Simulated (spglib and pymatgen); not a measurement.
Simulated powder pattern, Co Kα, λ = 1.79026 Å (kinematic, ideal powder, no thermal factors, no anomalous dispersion; the 14 strongest lines at most, above 1 %, up to 2θ = 90°):

| 2θ (°) | I/Imax (%) |
|---|---|
| 15.17 | 46 |
| 31.61 | 16 |
| 35.24 | 100 |
| 44.58 | 61 |
| 46.65 | 18 |
| 56.30 | 69 |
| 57.45 | 42 |
| 58.67 | 7.6 |
| 66.02 | 1.8 |
| 68.19 | 13 |
| 72.90 | 12 |
| 74.51 | 12 |
| 76.04 | 24 |
| 84.67 | 14 |

Problem. To which candidate does the pattern belong?
(A) CaPO4, P-1 (No. 2), a = 6.7672 Å, b = 6.9759 Å, c = 7.0260 Å, α = 99.70°, β = 99.95°, γ = 90.15°
(B) Ca(MnP)2, P-3m1 (No. 164), a = b = 3.7946 Å, c = 6.7817 Å, α = β = 90.00°, γ = 120.00°
(C) Ho2Mn12P7, P-6 (No. 174), a = b = 9.2930 Å, c = 3.5910 Å, α = β = 90.00°, γ = 120.00°
(D) Sc2Mn12P7, P-6 (No. 174), a = b = 9.3264 Å, c = 3.4292 Å, α = β = 90.00°, γ = 120.00°

Solution. B, Ca(MnP)2, P-3m1 (No. 164), a = b = 3.7946 Å, c = 6.7817 Å, α = β = 90.00°, γ = 120.00°

Other candidates: Ho2Mn12P7, DFT-relaxed, Materials Project mp-1192228; CaPO4, DFT-relaxed, Materials Project mp-726661; Sc2Mn12P7, DFT-relaxed, Materials Project mp-1190950.

The structure is the DFT-relaxed one (GGA, GGA+U or r2SCAN) of Materials Project entry mp-6953. By spglib and pymatgen, symprec 0.01 Å.
